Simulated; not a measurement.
A self-consistent single point of PtSe₂ (P3m1, 3 atoms in the cell) with the unnamed code

Computed with PBE, PAW files (plane waves; the unnamed code).

Input:

Input for the unnamed code:
```yaml
crystal:
  lattice:
    - [1.859405, -3.220584, 0.000000]
    - [1.859405, 3.220584, 0.000000]
    - [0.000000, 0.000000, 5.064760]
  atoms:
    - { symbol: Pt, position: [0.000000, 0.000000, 0.009872] }
    - { symbol: Se, position: [0.333333, 0.666667, 0.255000] }
    - { symbol: Se, position: [0.666667, 0.333333, 0.745000] }
basis:
  ecutwfc: 30.9 Ry
kpoints:
  mp_grid: { grid: [8, 8, 5] }
hamiltonian:
  xc: pbe
  pseudopotentials: { paw: { folder: ./paw }, kind: paw }
scf:
  occupations: { method: fermi_dirac, width: 0.0007 Ry }
output:
  forces: true
  eigenvalues: true
  stress: true
```

The program printed (abridged):

```
WARN the atoms were moved onto the symmetric positions of the space group found under crystal.symmetry.tolerance 1.0e-5 (fractional …
WARN dft: RAYON_NUM_THREADS=1 ignored (pool sized by the plan → 1); use --threads N
Pseudopotentials: kind: paw
Pseudopotential: Pt, paw, valence charge 18
Pseudopotential: Se, paw, valence charge 16
Crystal: 3 atoms, lattice volume = 60.659 Å³
Basis set: ecut = 420.4159175005146 eV, 1205 PW (Γ), exchange–correlation on 50×50×72 points (8 copies of the dense FFT grid, shifted against one another)
Bands: 30, of which v1, the nominal top of the filled ones, is band 25 counted from 1 (24 counted from 0)
Symmetry: 6 space group operations
Space group: P3m1 (ITA 156), of the structure as read, at distance tolerance 3.9e-5 Å
k-points: 40 of 320 (time reversal used)
Initial density: superposition of atomic densities (chi_scale 0.1, normalization cell, long waves kept (reshape's long-wave potential 0.01 eV rms))
Initial wavefunctions: pseudopotential atomic-orbital guess
Eigensolver: davidson
Functional: x = pbe(κ = 0.804, μ = 0.2195149727645171), c = pbe(β = 0.06672455060314922)
SCF iter   1: F=—  HF=-23464.115530 eV  |F-HF|=—  |Δ(HF+E_count)|=         —  Δρ=5.03e-2  dr2=7.67e-1  ethr=3.10e-3  ⟨swp⟩=5.8  Hψ=4631  notcnv=0
all-band conjugate gradients solve this SCF's bands
preconditioner: auto → LDOS
SCF iter   2: F=—  HF=-23464.051299 eV  |F-HF|=—  |Δ(HF+E_count)|=   6.42e-2  Δρ=2.00e-2  dr2=2.82e-1  ethr=1.53e-3  ⟨swp⟩=2.4  Hψ=2665  notcnv=0  defer=32
SCF iter   3: F=—  HF=-23463.967329 eV  |F-HF|=—  |Δ(HF+E_count)|=   8.40e-2  Δρ=5.26e-3  dr2=2.15e-2  ethr=5.63e-4  ⟨swp⟩=2.4  Hψ=2323  notcnv=0  defer=32
SCF iter   4: F=—  HF=-23463.960668 eV  |F-HF|=—  |Δ(HF+E_count)|=   6.66e-3  Δρ=8.21e-4  dr2=3.70e-4  ethr=4.29e-5  ⟨swp⟩=2.4  Hψ=1803  notcnv=0  defer=32
SCF iter   5: F=—  HF=-23463.960638 eV  |F-HF|=—  |Δ(HF+E_count)|=   2.99e-5  Δρ=1.38e-4  dr2=1.57e-5  ethr=7.41e-7  ⟨swp⟩=2.0  Hψ=2321  notcnv=0  defer=32
SCF iter   6: F=—  HF=-23463.960655 eV  |F-HF|=—  |Δ(HF+E_count)|=   1.73e-5  Δρ=4.62e-5  dr2=2.49e-6  ethr=3.14e-8  ⟨swp⟩=2.0  Hψ=1880  notcnv=0  defer=32
SCF iter   7: F=—  HF=-23463.960656 eV  |F-HF|=—  |Δ(HF+E_count)|=   1.40e-7  Δρ=1.71e-5  dr2=1.89e-7  ethr=4.99e-9  ⟨swp⟩=2.0  Hψ=1931  notcnv=0  defer=32
SCF iter   8: F=-23463.960656 eV  HF=-23463.960656 eV  |F-HF|=5.64e-10  |Δ(HF+E_count)|=   1.21e-7  Δρ=4.24e-6  dr2=1.23e-8  ethr=2.00e-10  ⟨swp⟩=8.2  Hψ=5307  notcnv=0
SCF 1 converged in 8 iterations: F = -23463.960656 eV  dr2 = 1.23e-8
SCF converged after 8 iterations
Free energy (F): -23463.960656 eV
Harris-Foulkes:  -23463.960656 eV  (|F-HF|=5.64e-10)
Internal energy: -23463.960147 eV  (E = F + TS)
E sigma→0 (E₀):  -23463.960401 eV
Entropy (-TS):   -0.000509 eV (-0.170 meV/atom)
Fermi energy:    13.076518 eV
--- Per-component energies (eV) ---
  E_band       = -972.666594
  E_kinetic    = 818.846259
  E_local      = -7135.965694  (includes V_loc(G=0)·N_el)
  E_nonlocal   = -504.138636
  E_hartree    = 3498.580764
  E_xc         = -403.409545
  E_vxc        = -453.402434  (∫ρ·V_xc dr)
  E_paw        = -13744.590049  (= ΣΔE_a)
  E_vpaw       = -695.168219  (= ΣTr[D̂ρ^β])
  E_aug_tail   = 0.000387  (compensation charges beyond the density's cutoff)
  E_ewald      = -5993.283634
  E_smearing   = -0.000509  (= −TS)
  E_closure    = -0.000000  (closes the sum)
  Σ components = -23463.960656   (vs F -23463.960656, Δ=0.00e0)
--- Forces (eV/Å), atoms counted from 1 ---
  atom   1  Pt    -0.00000000    -0.00000000    -0.79108303
  atom   2  Se     0.00000000     0.00000000     0.73642576
  atom   3  Se     0.00000000    -0.00000000     0.05466433
  max |Σ_I F_I| component: 7.07e-6 eV/Å
--- Stress (GPa, compression-positive) ---
        6.996821      -0.000000       0.000000
       -0.000000       6.996821       0.000000
        0.000000       0.000000       4.344973
  P = ⅓ Tr σ = 6.1129 GPa (61.129 kbar)
  The stress holds the Pulay correction. Without it, at fixed plane waves, as pw.x and ABINIT print it: P = 6.0690 GPa
--- Band table (eV; the first three rows and the last of 40) ---
  k-point 0: bands = ["-86.5629", "-40.7330", "-40.7330", "-40.6619", "-35.6111", "-35.6111", "-35.5925", "-35.5925", "-35.5844", "-35.4865", "-35.4865", "-35.4799", "-35.4799", "-35.4768", "-2.6621", "0.1283", "5.7913", "6.6381", "6.6381", [...]
  k-point 1: bands = ["-86.5629", "-40.7330", "-40.7330", "-40.6619", "-35.6111", "-35.6111", "-35.5924", "-35.5924", "-35.5844", "-35.4865", "-35.4865", "-35.4800", "-35.4800", "-35.4768", "-2.5076", "-0.2347", "6.3250", "6.6578", "6.6578", [...]
  k-point 2: bands = ["-86.5629", "-40.7330", "-40.7330", "-40.6619", "-35.6111", "-35.6111", "-35.5924", "-35.5924", "-35.5844", "-35.4865", "-35.4865", "-35.4800", "-35.4800", "-35.4767", "-2.1311", "-0.8994", "6.6904", "6.6904", "7.3626", [...]
  k-point 39: bands = ["-86.5627", "-40.7414", "-40.7388", "-40.6612", "-35.6114", "-35.6109", "-35.5928", "-35.5919", "-35.5843", "-35.4865", "-35.4861", "-35.4802", "-35.4797", "-35.4764", "-0.7774", "-0.5183", "6.1400", "6.6534", "7.2504", [...]
```

The run converged in 8 iterations.

The starting cell has typed, rounded lattice constants, without a prior relaxation at this level. Its lattice was rescaled by up to half a per cent. One atom was moved a little off its site on purpose. Spin-orbit coupling is off. Spin polarisation is off. With a pressure of about 6 GPa the cell is away from its equilibrium volume at this level. The unnamed code's pressure includes its estimate of the finite-basis (Pulay) stress.
